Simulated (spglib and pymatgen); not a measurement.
```cif
data_Cu4Y4
_chemical_formula_sum 'Y4 Cu4'
_space_group_name_H-M_alt 'Pnma'
_space_group_IT_number 62
_space_group_name_Hall '-P 2ac 2n'
_cell_length_a 7.17681
_cell_length_b 4.48853
_cell_length_c 5.32645
_cell_angle_alpha 90.000
_cell_angle_beta 90.000
_cell_angle_gamma 90.000
loop_
_atom_site_label
_atom_site_type_symbol
_atom_site_symmetry_multiplicity
_atom_site_Wyckoff_symbol
_atom_site_fract_x
_atom_site_fract_y
_atom_site_fract_z
_atom_site_occupancy
Y1 Y 4 c 0.18206 0.25000 0.13286 1
Cu1 Cu 4 c 0.03132 0.25000 0.62295 1
```

Q: List the strongest reflections for neutron radiation (λ = 1.5401 Å).

A: Simulated powder pattern, neutron, λ = 1.5401 Å (kinematic, ideal powder, no thermal factors, coherent scattering alone; the 30 strongest lines at most, above 1 %, up to 2θ = 90°):

```csv
2θ (°),d (Å),I/Imax (%),hkl
20.74,4.277,12,(101)
28.80,3.096,16,(111)
31.89,2.803,38,(210)
35.93,2.497,29,(102)
36.17,2.480,60,(211)
40.13,2.244,39,(020)
41.33,2.182,100,(112)+(301)
46.20,1.963,11,(311)
53.86,1.700,18,(401)
54.95,1.669,28,(122)
57.19,1.609,7.7,(113)
57.93,1.590,7.4,(411)
58.97,1.565,31,(321)
61.78,1.500,22,(213)
65.38,1.426,16,(303)
67.78,1.381,11,(230)
69.25,1.355,25,(421)
70.35,1.337,20,(231)
70.66,1.332,15,(004)
71.11,1.324,14,(511)
73.74,1.283,29,(132)
75.20,1.262,9.0,(403)
78.56,1.216,27,(512)
79.57,1.203,24,(323)
79.62,1.203,17,(214)
83.56,1.156,14,(610)
84.51,1.145,25,(024)+(332)
86.67,1.122,13,(040)
88.86,1.100,15,(423)
89.89,1.090,14,(233)
```

The structure is the DFT-relaxed one (GGA, GGA+U or r2SCAN) of Materials Project entry mp-1080443. Worked out with spglib and pymatgen to 0.01 Å.
